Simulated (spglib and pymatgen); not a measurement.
```cif
data_HAlSiSr
_chemical_formula_sum 'Sr1 Al1 Si1 H1'
_space_group_name_H-M_alt 'P3m1'
_space_group_IT_number 156
_space_group_name_Hall 'P 3 -2"'
_cell_length_a 4.22939
_cell_length_b 4.22939
_cell_length_c 4.96478
_cell_angle_alpha 90.000
_cell_angle_beta 90.000
_cell_angle_gamma 120.000
loop_
_atom_site_label
_atom_site_type_symbol
_atom_site_symmetry_multiplicity
_atom_site_Wyckoff_symbol
_atom_site_fract_x
_atom_site_fract_y
_atom_site_fract_z
_atom_site_occupancy
Sr1 Sr 1 a 0.00000 0.00000 0.00018 1
Al1 Al 1 c 0.66667 0.33333 0.46043 1
Si1 Si 1 b 0.33333 0.66667 0.55474 1
H1 H 1 c 0.66667 0.33333 0.10765 1
```

Task: What layers does a cut along (100) meet, and what is the surface unit cell?

Result: Surface mesh 4.229 Å × 4.965 Å, angle 90.0°, area 21.00 Å². The stacking repeats (up to a lateral shift) every 3.663 Å. Layers (atoms within 0.1 Å grouped), per mesh:

| layer | height (Å) | atoms | gap to next (Å) |
|---|---|---|---|
| 1 | 0.00 | Sr | 1.22 |
| 2 | 1.22 | Si | 1.22 |
| 3 | 2.44 | Al H | 1.22 |

Structure: Materials Project mp-570485, relaxed with DFT. Analysis: spglib and pymatgen, 0.01 Å.
